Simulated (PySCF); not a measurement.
Gas-phase reaction: HCOOH + C2H4 = CH3OCH3 + CO

Computed with PySCF and rigid-rotor harmonic-oscillator thermochemistry at 1 bar. The comparison is the NASA 1993 polynomial table, which mixes measured and estimated data. † marks an energy on the PBE0/def2-TZVP geometry and frequencies; other levels use their own. CCSD(T) freezes the core. 6-31G* has spherical d functions here. All species are closed-shell singlets. B3LYP is the form with VWN-RPA correlation. CCSD(T) isn't extrapolated to the basis-set limit; its ΔH°(298 K) is 15.8 kJ in def2-SVP and 22.7 kJ in def2-TZVPP. The harmonic model lacks anharmonicity and excited electronic states, which grow with temperature; levels with a mode under 35 cm⁻¹ are left out. Internal rotation in HCOOH, CH3OCH3 is treated as a harmonic vibration of one conformer, which makes the entropy rough.

ΔH° and ΔS° at 298 K: table 31 kJ, -3 J/K; B3LYP/6-31G* 24 kJ, -6 J/K; B3LYP/def2-TZVP† 43 kJ, -5 J/K; CCSD(T)/def2-TZVPP† 23 kJ, -5 J/K.

**Question.** With the heat capacities included, give log10 K at 1000, 1200, 1800, 2000, 2500 K for each.

**Answer.** 
| T (K) | table | B3LYP/6-31G* | B3LYP/def2-TZVP† | CCSD(T)/def2-TZVPP† |
|---|---|---|---|---|
| 1000 | -1.8 | -1.5 | -2.5 | -1.4 |
| 1200 | -1.6 | -1.3 | -2.1 | -1.2 |
| 1800 | -1.2 | -0.9 | -1.4 | -0.8 |
| 2000 | -1.2 | -0.8 | -1.3 | -0.8 |
| 2500 | -1.1 | -0.7 | -1.0 | -0.6 |
Ten kJ in ΔG° is worth 0.52 decades in K at 1000 K and 0.21 at 2500 K. Holding ΔH° and ΔS° at their 298 K values would give -0.8 (table), -0.8 (B3LYP/6-31G*), -1.2 (B3LYP/def2-TZVP†) at 2500 K.
